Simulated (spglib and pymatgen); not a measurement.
Space group P6₃/mcm (No. 193); a = b = 8.907 Å, c = 7.438 Å, α = β = 90.00°, γ = 120.00°

```tsv
atom	site	symmetry	x	y	z
Cs	6g	m2m	0.2452	0.2452	0.7500
O	2b	-3.m	0.0000	0.0000	0.0000
```

In a 2×2×2 supercell of the conventional cell, repeated periodically, the O atom at (0.0000, 0.0000, 0.0000) of the first cell is removed; no atom relaxes.

### Question
Which space group has the crystal after this change?

### Answer
Trigonal, point group -3m (order 12, from 24), Pearson symbol hP63. (No energy is implied.) Sites in one of the equivalent settings:

Space group P-31m (No. 162); a = b = 17.813 Å, c = 14.876 Å, α = β = 90.00°, γ = 120.00°

| atom | site | symmetry | x | y | z |
|---|---|---|---|---|---|
| Cs | 6k | ..m | 0.1226 | 0.1226 | 0.8750 |
| Cs | 6k | ..m | 0.1226 | 0.1226 | 0.3750 |
| Cs | 6k | ..m | 0.3774 | 0.3774 | 0.1250 |
| Cs | 6k | ..m | 0.3774 | 0.3774 | 0.6250 |
| Cs | 12l | 1 | 0.1226 | 0.5000 | 0.1250 |
| Cs | 12l | 1 | 0.1226 | 0.6226 | 0.3750 |
| O | 2e | 3.m | 0.0000 | 0.0000 | 0.2500 |
| O | 6k | ..m | 0.5000 | 0.5000 | 0.2500 |
| O | 1b | -3.m | 0.0000 | 0.0000 | 0.5000 |
| O | 3f | ..2/m | 0.0000 | 0.5000 | 0.0000 |
| O | 3g | ..2/m | 0.5000 | 0.5000 | 0.5000 |

The structure is the DFT-relaxed one (GGA, GGA+U or r2SCAN) of Materials Project entry mp-510262. (spglib and pymatgen; tolerance 0.01 Å.)
